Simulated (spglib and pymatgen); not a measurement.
**MnBe4Al in F-43m**

```cif
data_Al4Be16Mn4
_chemical_formula_sum 'Be16 Mn4 Al4'
_space_group_name_H-M_alt 'F-43m'
_space_group_IT_number 216
_space_group_name_Hall 'F -4 2 3'
_cell_length_a 6.07153
_cell_length_b 6.07153
_cell_length_c 6.07153
_cell_angle_alpha 90.000
_cell_angle_beta 90.000
_cell_angle_gamma 90.000
loop_
_atom_site_label
_atom_site_type_symbol
_atom_site_symmetry_multiplicity
_atom_site_Wyckoff_symbol
_atom_site_fract_x
_atom_site_fract_y
_atom_site_fract_z
_atom_site_occupancy
Be1 Be 16 e 0.12328 0.12328 0.12328 1
Mn1 Mn 4 d 0.75000 0.75000 0.75000 1
Al1 Al 4 b 0.50000 0.50000 0.50000 1
```

Task: Do the factor-group analysis of the Γ-point phonons.

Result: Point group -43m, 6 atoms in the primitive cell, 18 modes. Γ = A1 + E + T1 + 4T2. Acoustic: T2. IR active: 3T2. Raman active: A1 + E + 3T2. Silent: T1. (Labels as in phonopy's character tables, standard setting.)

Coordinates from mp-1221618 of the Materials Project (computed, not measured). Analysis: spglib and pymatgen, 0.01 Å.
